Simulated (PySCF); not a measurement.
Gas-phase reaction: 2 N2 + 4 GaH2Cl = 2 GaCl2NH2 + 2 GaH + N2H2

Energies from PySCF (xtb for GFN2), thermal terms from the rigid-rotor harmonic-oscillator model, ideal gas at 1 bar. † marks an energy on the PBE0/def2-TZVP geometry and frequencies; other levels use their own. CCSD(T) freezes the core. 6-31G* has spherical d functions here. All species are closed-shell singlets. B3LYP is the form with VWN-RPA correlation. Ga: all electrons, no relativistic terms. GaH2Cl, GaCl2NH2, GaH: computed as isolated molecules; such fragments, hydroxides, amides, oligomers or adducts are transient or little studied in the gas. CCSD(T) isn't extrapolated to the basis-set limit. Warning, point group unlike the PBE0 one: GaCl2NH2 (B3LYP/6-31G*, GFN2-xTB).

| level | ΔH°(298 K), kJ |
|---|---|
| B3LYP/6-31G* | [?] |
| CCSD(T)/def2-TZVPP† | [?] |
| GFN2-xTB | -188 |
| M06-2X/def2-TZVP† | 188 |
| PBE/def2-TZVP† | 191 |
| LDA/def2-TZVP† | [?] |

Q: Some entries are withheld; supply them.

A: 
- B3LYP/6-31G*, ΔH°(298 K), kJ: 218
- CCSD(T)/def2-TZVPP†, ΔH°(298 K), kJ: 247
- LDA/def2-TZVP†, ΔH°(298 K), kJ: 118
